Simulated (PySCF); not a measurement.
Gas-phase reaction: CH₃SiH + CH₂Cl₂ = (CH₃)₂Si + Cl₂

Method: PySCF energies plus ideal-gas RRHO corrections (1 bar). † marks an energy on the PBE0/def2-TZVP geometry and frequencies; other levels use their own. 6-31G* has spherical d functions here. All species are closed-shell singlets. B3LYP is the form with VWN-RPA correlation. No R ln 2 is added for the mirror-image form of (CH₃)₂Si. CH₃SiH, (CH₃)₂Si: computed as isolated molecules; such fragments, hydroxides, amides, oligomers or adducts are transient or little studied in the gas. The harmonic model lacks anharmonicity and excited electronic states, which grow with temperature; levels with a mode under 35 cm⁻¹ are left out. Internal rotation in CH₃SiH, (CH₃)₂Si is treated as a harmonic vibration of one conformer, which makes the entropy rough.

ΔH° and ΔS° at 298 K: B3LYP/6-31G* 53 kJ, -6 J/K; B3LYP/def2-TZVP† 30 kJ, -11 J/K; BLYP/def2-TZVP† 26 kJ, -11 J/K; HF/6-31G* 71 kJ, -2 J/K; M06-2X/def2-TZVP† 31 kJ, -11 J/K.

Q: With the heat capacities included, give log10 K (1 bar) at 600, 800, 1400, 1600, 2500 K from B3LYP/6-31G*, B3LYP/def2-TZVP†, BLYP/def2-TZVP†, HF/6-31G*, M06-2X/def2-TZVP†.

A: 
| T (K) | B3LYP/6-31G* | B3LYP/def2-TZVP† | BLYP/def2-TZVP† | HF/6-31G* | M06-2X/def2-TZVP† |
|---|---|---|---|---|---|
| 600 | -4.8 | -3.1 | -2.8 | -6.2 | -3.2 |
| 800 | -3.6 | -2.4 | -2.1 | -4.6 | -2.5 |
| 1400 | -2.1 | -1.5 | -1.3 | -2.5 | -1.5 |
| 1600 | -1.8 | -1.3 | -1.2 | -2.1 | -1.4 |
| 2500 | -1.1 | -0.9 | -0.8 | -1.2 | -0.9 |
